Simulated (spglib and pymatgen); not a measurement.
```cif
data_As8Nb24
_chemical_formula_sum 'Nb24 As8'
_space_group_name_H-M_alt 'P42/n :1'
_space_group_IT_number 86
_space_group_name_Hall 'P 4n -1n'
_cell_length_a 10.34646
_cell_length_b 10.34646
_cell_length_c 5.24692
_cell_angle_alpha 90.000
_cell_angle_beta 90.000
_cell_angle_gamma 90.000
loop_
_space_group_symop_operation_xyz
  'x, y, z'
  '-y+1/2, x+1/2, z+1/2'
  '-x, -y, z'
  'y+1/2, -x+1/2, z+1/2'
  '-x+1/2, -y+1/2, -z+1/2'
  'y, -x, -z'
  'x+1/2, y+1/2, -z+1/2'
  '-y, x, -z'
loop_
_atom_site_label
_atom_site_type_symbol
_atom_site_symmetry_multiplicity
_atom_site_Wyckoff_symbol
_atom_site_fract_x
_atom_site_fract_y
_atom_site_fract_z
_atom_site_occupancy
Nb1 Nb 8 g 0.58458 0.09420 0.02348 1
Nb2 Nb 8 g 0.01176 0.14878 0.73058 1
Nb3 Nb 8 g 0.28632 0.19370 0.01045 1
As1 As 8 g 0.02171 0.20656 0.22897 1
```

Compute the powder pattern for neutron radiation (λ = 1.5401 Å).

Simulated powder pattern, neutron, λ = 1.5401 Å (kinematic, ideal powder, no thermal factors, coherent scattering alone; the 30 strongest lines at most, above 1 %, up to 2θ = 90°):

```tsv
2θ (°)	d (Å)	I/Imax (%)	hkl
35.62	2.518	100	(321)+(231)
36.34	2.469	79	(112)
36.81	2.439	69	(330)
38.43	2.340	18	(202)
38.88	2.314	53	(420)+(240)
39.77	2.264	92	(141)+(411)
42.35	2.132	85	(222)
42.66	2.117	31	(421)+(241)
44.20	2.047	30	(312)+(132)
44.61	2.029	49	(150)+(510)
56.84	1.618	29	(161)+(611)
62.08	1.493	38	(323)+(233)
63.19	1.470	22	(532)+(352)
63.51	1.463	26	(170)+(710)
64.60	1.441	45	(602)
64.92	1.435	43	(413)+(143)
67.00	1.395	18	(243)+(423)
67.61	1.384	18	(461)+(641)
69.06	1.359	18	(370)+(730)
71.68	1.315	25	(731)+(371)
71.90	1.312	32	(004)
74.11	1.278	79	(552)+(712)
75.43	1.259	20	(462)+(642)
78.32	1.219	31	(660)+(613)
81.48	1.180	31	(381)+(831)
82.12	1.172	23	(571)+(751)
83.61	1.155	32	(334)
84.88	1.141	26	(424)+(244)
85.95	1.130	22	(841)+(481)
88.70	1.102	27	(154)+(514)
```

Structure: Materials Project mp-504425, relaxed with DFT. By spglib and pymatgen, symprec 0.01 Å.
